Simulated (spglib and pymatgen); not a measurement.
Simulated powder pattern, Cu Kα1, λ = 1.54056 Å (kinematic, ideal powder, no thermal factors, no anomalous dispersion; the 14 strongest lines at most, above 1 %, up to 2θ = 90°):

```
2θ (°)  I/Imax (%)
------  ----------
12.77           48
12.77           48
18.09           47
18.10           47
28.79           15
28.80           81
28.81           15
37.47          100
41.92           27
49.82           43
56.29           15
56.33           15
60.20           24
60.22           19
```

**Question.** To which candidate does the pattern belong?
(A) K4HfO4, P-1 (No. 2), a = 6.5308 Å, b = 6.5418 Å, c = 9.7367 Å, α = 72.10°, β = 80.04°, γ = 66.93°
(B) KMn8O16, P-1 (No. 2), a = 5.7313 Å, b = 7.0711 Å, c = 7.0750 Å, α = 87.61°, β = γ = 78.30°
(C) YMnO3, Pnma (No. 62), a = 5.8895 Å, b = 7.4955 Å, c = 5.3362 Å, α = β = γ = 90.00°
(D) Rb2Mn3O4, C2/c (No. 15), a = 15.5640 Å, b = 6.6529 Å, c = 5.9790 Å, α = γ = 90.00°, β = 101.93°

**Answer.** B, KMn8O16, P-1 (No. 2), a = 5.7313 Å, b = 7.0711 Å, c = 7.0750 Å, α = 87.61°, β = γ = 78.30°

Other candidates: K4HfO4, DFT-relaxed, Materials Project mp-1211649; YMnO3, DFT-relaxed, Materials Project mp-20699; Rb2Mn3O4, DFT-relaxed, Materials Project mp-1188117.

Structure: Materials Project mp-1223635, relaxed with DFT. (spglib and pymatgen; tolerance 0.01 Å.)
